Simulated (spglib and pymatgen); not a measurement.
```cif
data_Bi6O20P4Pb
_chemical_formula_sum 'Bi6 P4 Pb1 O20'
_space_group_name_H-M_alt 'P-1'
_space_group_IT_number 2
_space_group_name_Hall '-P 1'
_cell_length_a 7.05320
_cell_length_b 7.73983
_cell_length_c 9.29844
_cell_angle_alpha 107.118
_cell_angle_beta 93.192
_cell_angle_gamma 111.957
loop_
_space_group_symop_operation_xyz
  'x, y, z'
  '-x, -y, -z'
loop_
_atom_site_label
_atom_site_type_symbol
_atom_site_symmetry_multiplicity
_atom_site_Wyckoff_symbol
_atom_site_fract_x
_atom_site_fract_y
_atom_site_fract_z
_atom_site_occupancy
Bi1 Bi 2 i 0.80640 0.30430 0.32540 1
Bi2 Bi 2 i 0.43900 0.79270 0.08820 1
Bi3 Bi 2 i 0.33150 0.12610 0.50970 1
P1 P 2 i 0.04690 0.26990 0.75600 1
P2 P 2 i 0.34960 0.40080 0.25850 1
Pb1 Pb 1 a 0.00000 0.00000 0.00000 1
O1 O 2 i 0.12340 0.82580 0.15770 1
O2 O 2 i 0.13450 0.26760 0.28320 1
O3 O 2 i 0.21400 0.18250 0.75870 1
O4 O 2 i 0.67640 0.09390 0.09740 1
O5 O 2 i 0.37790 0.62100 0.31290 1
O6 O 2 i 0.35660 0.32950 0.08540 1
O7 O 2 i 0.55420 0.02790 0.36290 1
O8 O 2 i 0.52200 0.38010 0.35590 1
O9 O 2 i 0.04830 0.79020 0.41650 1
O10 O 2 i 0.14440 0.49960 0.83110 1
```

Task: List the strongest reflections for Mo Kα radiation (λ = 0.71073 Å).

Result: Simulated powder pattern, Mo Kα, λ = 0.71073 Å (kinematic, ideal powder, no thermal factors, no anomalous dispersion; the 30 strongest lines at most, above 1 %, up to 2θ = 45°):

```tsv
2θ (°)	I/Imax (%)	hkl
6.04	31	(010)
9.98	34	(1 1 -1)
10.79	16	(1 -1 2)
11.12	26	(1 -2 0)
12.09	14	(020)
12.24	23	(102)
12.40	100	(-2 1 1)
12.50	66	(1 -2 2)
12.74	67	(012)
13.25	16	(0 -1 3)
14.34	39	(201)
14.64	44	(1 1 -3)
14.90	50	(1 2 -1)
15.40	14	(2 -2 2)
16.61	25	(1 -3 0)
17.95	15	(121)+(3 -2 0)
18.82	23	(0 -3 3)
19.09	15	(1 -1 4)
19.64	11	(-3 0 2)
20.23	21	(3 -3 1)
20.74	23	(-2 2 3)
21.42	17	(-1 3 2)+(-3 3 1)
21.83	11	(2 -4 2)+(-2 1 4)
21.91	22	(3 1 -2)
23.12	15	(0 -4 1)
23.35	11	(2 2 -4)+(4 -2 0)
23.70	11	(4 -1 0)+(-4 2 1)
24.20	21	(-3 0 4)+(114)
24.96	13	(-4 2 2)
25.38	12	(-3 4 1)+(3 -4 3)
```

Coordinates from mp-505697 of the Materials Project (computed, not measured). By spglib and pymatgen, symprec 0.01 Å.
